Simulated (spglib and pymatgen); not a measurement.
**TmNiGe3: one structure**

TmNiGe3: orthorhombic, a = 4.0352 Å, b = 21.3961 Å, c = 4.0405 Å, α = 90.00°, β = 90.00°, γ = 90.00°.

Problem. Compute d for (301) and (331) and their interplanar angle.

Solution. d(301) = 1.276 Å, d(331) = 1.256 Å, angle between normals 10.1°; both lie in the zone [-1 0 3].

Problem. Compute d for (132) and (0 2 -1) and their interplanar angle.

Solution. d(132) = 1.751 Å, d(0 2 -1) = 3.780 Å, angle between normals 136.4°; both lie in the zone [-7 1 2].

Problem. Compute d for (310) and (3 2 -1) and their interplanar angle.

Solution. d(310) = 1.342 Å, d(3 2 -1) = 1.267 Å, angle between normals 18.6°; both lie in the zone [-1 3 3].

The structure is the DFT-relaxed one (GGA, GGA+U or r2SCAN) of Materials Project entry mp-1079044. Analysis: spglib and pymatgen, 0.01 Å.
